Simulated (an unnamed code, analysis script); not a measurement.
# YCo4B: E(M) from dE/dM

Runs at fixed total moment give both an energy and the field that holds the moment. Check by hand that one is the integral of the other for YCo4B, and predict a withheld energy.

Calculated with the unnamed code; PBEsol, PAW set soft_1 (files made for PBE).

In doubt: warnings of the run leave room for a lower electronic state (step 2), so energies may not be the lowest and differences between runs may mislead.

### 1. Starting point

The structure is hexagonal, space group P6/mmm (No. 191). The conventional cell has a = 5.020 Å, b = 5.020 Å, c = 6.893 Å, α = 90.00°, β = 90.00°, γ = 120.00°. Nearest to Y lie 6 B at 2.90 Å and 12 Co at 2.92 Å. Nearest to Y lie 18 Co at 2.90 to 3.18 Å. Nearest to Co lie 9 Co at 2.43 to 2.90 Å and 3 Y at 2.90 Å. Nearest to Co lie 2 B at 2.08 Å and 7 Co at 2.43 to 2.99 Å and 4 Y at 2.92 to 3.18 Å. Nearest to B lie 6 Co at 2.08 Å and 3 Y at 2.90 Å and 3 B at 2.90 Å. Farther neighbours are not listed.

The cell of this run holds 12 atoms, 8 of them with a starting moment; values «a cell» refer to the cell of the run in question.

### 2. One of the runs

The input, input.yaml:

```yaml
crystal:
  lattice:
    - [5.02, 0.0, 0.0]
    - [-2.51, 4.347447527, 0.0]
    - [0.0, 0.0, 6.893]
  atoms:
    - { symbol: "Y", position: [0.0, 0.0, 0.5] }
    - { symbol: "Y", position: [0.0, 0.0, 0.0] }
    - { symbol: Co, position: [0.3333333333, 0.6666666667, 0.0], spin: 0.1668 }
    - { symbol: Co, position: [0.6666666667, 0.3333333333, 0.0], spin: 0.1666 }
    - { symbol: Co, position: [0.5, 0.0, 0.283], spin: 0.1666 }
    - { symbol: Co, position: [0.5, 0.5, 0.283], spin: 0.1666 }
    - { symbol: Co, position: [0.0, 0.5, 0.283], spin: 0.1666 }
    - { symbol: Co, position: [0.0, 0.5, 0.717], spin: 0.1666 }
    - { symbol: Co, position: [0.5, 0.5, 0.717], spin: 0.1666 }
    - { symbol: Co, position: [0.5, 0.0, 0.717], spin: 0.1666 }
    - { symbol: B, position: [0.3333333333, 0.6666666667, 0.5] }
    - { symbol: B, position: [0.6666666667, 0.3333333333, 0.5] }
magnetization:
  spin_polarized: true
  initial_magnetization: 1.333
  spin_locking: { lock_magnetization: hard }
kpoints:
  mp_grid: { grid: [9, 9, 6] }
hamiltonian:
  xc: pbesol
  pseudopotentials: { kind: paw, paw: { folder: soft_1 }, xc_functional: pbe }
scf:
  occupations: { method: fermi_dirac, width: 0.05 }
  max_iter: 120
  convergence: { dr2_threshold: 1.0e-08 }
  lower_state_search: "off"
basis:
  ecutwfc: 420.0
```

Run with:

```
$ dft run input.yaml --threads 1 --pin off --max-ram 2048MiB --backend cpu --events-out ev --progress --plain --runs-dir out
```

Numbers of over 12 decimals in the logs are rounded to 6 here.

Output:

```text
Engine: dft, aarch64-unknown-linux-gnu
Pseudopotentials: kind: paw
Pseudopotential: Y, paw, valence charge 11, recommended cutoff 420 eV (normal), soft_1/Y.paw
Pseudopotential: Co, paw, valence charge 17, recommended cutoff 420 eV (normal), soft_1/Co.paw
Pseudopotential: B, paw, valence charge 3, recommended cutoff 420 eV (normal), soft_1/B.paw
Functional definition: PBEsol
  exchange = pbesol_x
[...]
E_nonlocal   = 3558.601441
  E_hartree    = 12148.451026
  E_xc         = -1156.891611
  E_vxc        = -1439.321233  (∫ρ·V_xc dr)
  E_paw        = -17985.761487  (= ΣΔE_a)
  E_vpaw       = -4511.812605  (= ΣTr[D̂ρ^β])
  E_aug_tail   = -0.000011  (compensation charges beyond the density's cutoff)
  E_ewald      = -20937.007875
  E_core_change = 1.834325  (= ΣΔE_core)
  E_smearing   = -0.162501  (= −TS)
  E_closure    = 0.000000  (closes the sum)
  Σ components = -48642.713502   (vs F -48642.713502, Δ=0.00e0)
[key lines of the parts left out:]
SCF converged after 44 iterations
Magnetization: 1.3330 μB (82.6665 up, 81.3335 down)
Free energy (F): -48642.713502 eV
Fermi energy:    15.480876 (↑ 15.416370, ↓ 15.545382) eV
```

Elapsed: 11 min, on 1 thread of Arm Neoverse V1, shared host; peak memory 1.1 GiB.

### 3. The table

The runs differ in the fixed total moment M alone. Energies count from a run without spin. The field is B = (E_F↑ − E_F↓)/2μB.

| M (μB a cell) | E (meV a cell) | B (T) |
| --- | --- | --- |
| 1.333 | -55.77 | -1114 |
| 2.667 | -153.38 | -1388 |
| 4 | -267.26 | -1537 |
| 5.333 | -383.45 | -1405 |
| 6.667 | -471.77 | -796 |
| 8 | -467.45 | 1144 |
| 9.333 | ? | 2813 |
| 10.667 | -29.93 | 4534 |
| 12 | 409.85 | 6857 |

Wanted: E at M = 9.333 μB.

### 4. The relation

Moving δN electrons from the down to the up channel costs (E_F↑ − E_F↓) δN and raises M by 2 μB δN, so dE/dM = (E_F↑ − E_F↓)/2μB = B, and one tesla is 0.05788 meV per μB. Between neighbours the trapezoid rule gives ΔE ≈ ½ (B₁ + B₂) ΔM × 0.05788:

| from M | to M | ΔE by the rule (meV) | ΔE of the runs (meV) |
| --- | --- | --- | --- |
| 1.333 | 2.667 | -96.60 | -97.61 |
| 2.667 | 4 | -112.83 | -113.88 |
| 4 | 5.333 | -113.51 | -116.19 |
| 5.333 | 6.667 | -85.01 | -88.32 |
| 6.667 | 8 | 13.39 | 4.32 |
| 8 | 9.333 | 152.64 | ? |
| 9.333 | 10.667 | 283.66 | ? |
| 10.667 | 12 | 439.45 | 439.78 |

So E(9.333) ≈ -467.45 + ½ × (1144 + 2813) × 1.333 × 0.05788 = -314.8 meV.

### 5. Where the field vanishes

B changes sign from negative to positive between 6.667 and 8 μB, a minimum of E. Linear interpolation puts B = 0 at M = 6.667 + 796 × 1.333 / 1940 = 7.21 μB.

### 6. Results

```yaml
predicted_energy: -315 meV
computed_energy: -310 meV
moment_at_b_0_by_hand_and_by_a_free_run: 7.21 and 7.35 μB
```

**Reading.** The rule predicts -314.8 meV, and the run gave -310.1 meV; the trapezoid rule takes B as linear between the points. A free run settled at 7.35 μB, against 7.21 μB by hand. Only parallel starts were used; spin–orbit coupling and spin fluctuations are left out. Energies are free energies at a smearing of 0.05 eV, and with partly filled levels differences shift, at times strongly, as the smearing goes to zero. In doubt: the program's search for lower states was switched off, so a lower magnetic state than those reached may exist.

[Logs and program files are shortened in this print: banners, set-up blocks, solver, clock and traceback lines can be left out without a mark of their own.]

[Logs are printed without paths, hosts, clocks, repeated set-up lines and the standing remarks that a program may print on its own settings, such as how far it seeks lower states.]

[Hosts, paths, dates, database ids (printed as entryN), source tags and the programs' standing remarks are cut or masked in the printed files.]
